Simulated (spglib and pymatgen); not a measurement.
```yaml
crystal:
  lattice:
    - [8.54164, 0.00000, 0.00000]
    - [-4.27082, 7.39728, 0.00000]
    - [0.00000, 0.00000, 5.01102]
  atoms:
    - { symbol: Ga, position: [0.66667, 0.33333, 0.49515] }
    - { symbol: Ga, position: [0.33333, 0.66667, 0.50485] }
    - { symbol: Ge, position: [0.24541, 0.00000, 0.50000] }
    - { symbol: Ge, position: [0.00000, 0.24541, 0.50000] }
    - { symbol: Ge, position: [0.75459, 0.75459, 0.50000] }
    - { symbol: Ge, position: [0.00000, 0.00000, 0.00000] }
    - { symbol: Pb, position: [0.57914, 0.00000, 0.00000] }
    - { symbol: Pb, position: [0.00000, 0.57914, 0.00000] }
    - { symbol: Pb, position: [0.42086, 0.42086, 0.00000] }
    - { symbol: O, position: [0.66667, 0.33333, 0.85260] }
    - { symbol: O, position: [0.33333, 0.66667, 0.14740] }
    - { symbol: O, position: [0.55282, 0.71458, 0.66515] }
    - { symbol: O, position: [0.28542, 0.83824, 0.66515] }
    - { symbol: O, position: [0.16176, 0.44718, 0.66515] }
    - { symbol: O, position: [0.71458, 0.55282, 0.33485] }
    - { symbol: O, position: [0.83824, 0.28542, 0.33485] }
    - { symbol: O, position: [0.44718, 0.16176, 0.33485] }
    - { symbol: O, position: [0.79239, 0.90972, 0.23264] }
    - { symbol: O, position: [0.09028, 0.88267, 0.23264] }
    - { symbol: O, position: [0.11733, 0.20761, 0.23264] }
    - { symbol: O, position: [0.90972, 0.79239, 0.76736] }
    - { symbol: O, position: [0.88267, 0.09028, 0.76736] }
    - { symbol: O, position: [0.20761, 0.11733, 0.76736] }
```

Question: Give the reciprocal lattice vectors (with 2π) and the volume of the Brillouin zone.

Answer: rows in 1/Å:
```
0.7356  0.4247  0.0000
0.0000  0.8494  0.0000
0.0000  0.0000  1.2539
```

Zone volume 0.7834 Å⁻³.

Question: How many irreducible k-points remain of a Γ-centred 5×5×7 mesh, with time reversal?

Answer: 26 of 175.

Question: Give a standard band path and its points in this reciprocal basis.

Answer: One answer among several that fit: the path of Hinuma et al. (seekpath, lattice type hP2): Γ–M, M–K, K–Γ, Γ–A, A–L, L–H, H–A, L–M, H–K.

```
point      k1      k2      k3
-----  ------  ------  ------
Γ      0.0000  0.0000  0.0000
M      0.5000  0.0000  0.0000
K      0.3333  0.3333  0.0000
A      0.0000  0.0000  0.5000
L      0.5000  0.0000  0.5000
H      0.3333  0.3333  0.5000
```

Structure: Materials Project mp-636461, relaxed with DFT. (spglib and pymatgen; tolerance 0.01 Å.)
